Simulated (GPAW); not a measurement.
**Energy mapping worked by hand: 1 ML Co on Ag(001), 1 substrate layers**

Can a spin model with one coupling foretell the energy of a further order of 1 ML Co on Ag(001), 1 substrate layers?

Method: LDA; plane waves with GPAW's PAW setups, scalar-relativistic, in GPAW 26.7.0.

## (1) The structure

The cell holds 2 atoms: 1 Ag and 1 Co. Cell: a = 2.889 Å, b = 2.889 Å, c = 15.757 Å, α = 90.0°, β = 90.0°, γ = 90.0°. pseudomorphic film on the substrate's lattice, hard-sphere layer spacings, unrelaxed, 14 A of vacuum. Vacuum lies along c.

As a file:

```cif
data_structure
_symmetry_space_group_name_H-M 'P 1'
_symmetry_Int_Tables_number 1
_cell_length_a 2.8889
_cell_length_b 2.8889
_cell_length_c 15.7570
_cell_angle_alpha 90.000
_cell_angle_beta 90.000
_cell_angle_gamma 90.000
_cell_volume 131.50
loop_
_atom_site_label
_atom_site_type_symbol
_atom_site_fract_x
_atom_site_fract_y
_atom_site_fract_z
_atom_site_occupancy
Ag1 Ag 0.00000 0.00000 0.44425 1
Co2 Co 0.50000 0.50000 0.55575 1
```

## (2) The parallel order

All energies count from this run.

File order1.py:

```python
import json
import numpy as np
from ase import Atoms
from ase.parallel import paropen, parprint
from gpaw import GPAW

atoms = Atoms(['Ag', 'Co'],
    cell=[[2.888885, 0.0, 0.0],
         [0.0, 2.888885, 0.0],
         [0.0, 0.0, 15.757041]],
    scaled_positions=[[0.0, 0.0, 0.444246],
         [0.5, 0.5, 0.555754]],
    pbc=True,
    magmoms=[0.0, 2.0])
atoms.calc = GPAW(mode={'name': 'pw', 'ecut': 550},
    xc='LDA',
    kpts={'size': (10, 10, 1), 'gamma': True},
    occupations={'name': 'fermi-dirac', 'width': 0.05},
    convergence={'density': 1e-05, 'energy': 1e-05},
    maxiter=200,
    txt='order1.txt')
e = atoms.get_potential_energy(force_consistent=True)
res = {'free_energy': e, 'energy_sigma0': atoms.get_potential_energy(), 'fermi_energy': atoms.calc.get_fermi_level()}
res['moments'] = atoms.get_magnetic_moments().tolist()
res['total'] = atoms.get_magnetic_moment()
parprint('site moments (muB):', np.round(res['moments'], 3))
parprint(f"total moment: {res['total']:.3f} muB")
parprint(f'free energy: {e:.6f} eV')
atoms.calc.write('order1.gpw')
with paropen('results.json', 'w') as f:
    json.dump(res, f)
```

Launch:

```
> OMP_NUM_THREADS=1 python3 order1.py > order1.log
```

The program printed:

```text
site moments (muB): [-0.     1.882]
total moment: 1.912 muB
free energy: -10.081273 eV

--- order1.txt ---
Input parameters:
  mode=PW(ecut=550),
  convergence={'density': 1e-05, 'energy': 1e-05},
  kpts=MonkhorstPack(size=(10, 10, 1), gamma=True),
  maxiter=200,
  occupations=Occupations(name='fermi-dirac', width=0.05),
  xc=XC(name='LDA')

Diagonalizing LCAO Hamiltonian
Converting LCAO to pw mode
   .------.
[...]
|          8 |        -5.030 |     1.000 |        -4.979 |     1.000 |
|          9 |        -4.380 |     1.000 |        -3.454 |     1.000 |
[...]
|         17 |         2.958 |     0.000 |         2.999 |     0.000 |
|         18 |         4.963 |     0.000 |         4.988 |     0.000 |
|         19 |         5.813 |     0.000 |         5.869 |     0.000 |
|         20 |         9.017 |     0.000 |         9.051 |     0.000 |

No gap
No difference between direct/indirect transitions


[key lines of the parts left out:]
Free energy:     -10.081273
Converged in 16 steps
dipole moment: (-9.089651, -9.089651, -0.010570)  # |e|*Ang
Fermi level: -1.838
```

Elapsed: 42 s, on 1 MPI rank of Intel Xeon Platinum 8375C at 2.90GHz (Ice Lake), shared host; peak memory 0.26 GiB.

Spin moment in the augmentation sphere by atom:

```csv
atom,spin moment in the augmentation sphere (μB)
Ag1,0.00
Co2,1.88
```

Numbers from this step:

* magnetization: 1.912 μB
* final state: ferromagnetic

After 16 cycles the largest moment stands at 1.88 μB.

## (3) The orders used for the fit

The other orders were run with the same settings, on meshes that hold the same points. Free energies (smearing 0.05 eV, its entropy term included) are divided by the number of Co atoms; q is in fractions of the reciprocal vectors of the first run's cell.

```csv
order,atoms,mesh,free energy (eV),eV per Co,largest moment (μB)
F +,2,10×10×1,-10.0813,-10.0813,1.88
"AF q=(0,1/2,0) +-",4,10×5×1,-19.8934,-9.9467,1.83
```

## (4) Counting neighbours

With E = −Σ J e_i·e_j over ordered pairs of unit vectors, turning a neighbour from parallel to opposed costs 2J a Co atom. So an order lies 2 Σ n J over the parallel one, n being the opposed neighbours in each shell.

```csv
shell,distance (Å),neighbours,"opposed in AF q=(0,1/2,0) +-","opposed in AF q=(1/2,1/2,0) +-"
J1,2.89,4,2,4
J2,4.09,4,4,0
```

Only J1 is kept.

## (5) Solving

```
2 × 2 × J1 = +134.56 meV    (AF q=(0,1/2,0) +-)
J1 = +33.64 meV
```

## (6) The test

The couplings now give the orders that were left out:

```
2 × 4 × (+33.64) = +269.12 meV    (AF q=(1/2,1/2,0) +-)
```

The runs themselves:

```csv
order,atoms,mesh,free energy (eV),eV per Co,largest moment (μB),over the parallel order (meV),foretold (meV)
"AF q=(1/2,1/2,0) +-",4,5×10×1,-19.7206,-9.8603,1.79,+220.99,+269.12
```

## (7) One more shell

The miss asks for the next shell, which takes one more order into the fit and leaves none for a test.

```
2 × 2 × J1 + 2 × 4 × J2 = +134.56 meV    (AF q=(0,1/2,0) +-)
2 × 4 × J1 = +220.99 meV    (AF q=(1/2,1/2,0) +-)
J1 = +27.62 meV
J2 = +3.01 meV
```

## (8) What came out

| Property | Result |
| --- | --- |
| J1 (Co–Co at 2.89 Å) | 33.6 meV |
| largest miss on the orders left out | 48 meV |
| J1 with 2 shells | 27.6 meV |
| J2 with 2 shells | 3.01 meV |

**Reading.** The model misses the order left out by 48 meV, 22 % of the span of the orders, so it holds only roughly. With the next shell added the couplings are J1 = +27.62 and J2 = +3.01 meV, untested. The first dropped shell that the test feels is J2 at 4.09 Å. The site moments spread by 5.0 % over the orders. In a metal couplings reach far, and the mesh was not tested. The couplings are effective ones: further shells with opposed neighbours are folded into them or show in the miss. No mean-field temperature is given: it needs a model that holds, an unfrustrated order and couplings in all three dimensions.

[Logs and program files are shortened in this print: banners, set-up blocks, solver, clock and traceback lines can be left out without a mark of their own.]

[Logs are printed without paths, hosts, clocks, repeated set-up lines and the standing remarks that a program may print on its own settings, such as how far it seeks lower states.]

[Hosts, paths, dates, database ids (printed as entryN), source tags and the programs' standing remarks are cut or masked in the printed files.]

[Where a cell is said to come from a database of computed structures, the database is the Materials Project.]
